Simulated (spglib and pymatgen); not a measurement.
The cell below is in an arbitrary setting: basis, origin, orientation and order of atoms are not standard.

```xyz
5
Lattice="2.0102 -2.7209 4.1698 4.0204 0.0000 0.0000 2.0102 2.7209 4.1698" Properties=species:S:1:pos:R:3 pbc="T T T"
Al     3.9355     0.1911     0.6561
Co     3.9355    -1.0174     4.8259
Co     3.9355     1.3996     4.8259
Tb     5.9456     0.1911     6.5306
Tb     1.9253     0.1911     3.1212
```

### Question
Reduce this cell to its standard setting and name the space group.

### Answer
Orthorhombic, point group mmm, Pearson symbol oI10; the primitive cell holds 5 atoms. Sites, in one of the equivalent choices of origin:

Space group Immm (No. 71); a = 4.0204 Å, b = 5.4417 Å, c = 8.3396 Å, α = β = γ = 90.00°

```json
[
 {"atom": "Tb", "site": "4j", "symmetry": "mm2", "x": "0.0000", "y": "0.5000", "z": "0.2044"},
 {"atom": "Al", "site": "2a", "symmetry": "mmm", "x": "0.0000", "y": "0.0000", "z": "0.0000"},
 {"atom": "Co", "site": "4h", "symmetry": "m2m", "x": "0.0000", "y": "0.2221", "z": "0.5000"}
]
```

Structure: Materials Project mp-13432, relaxed with DFT. Worked out with spglib and pymatgen to 0.01 Å.
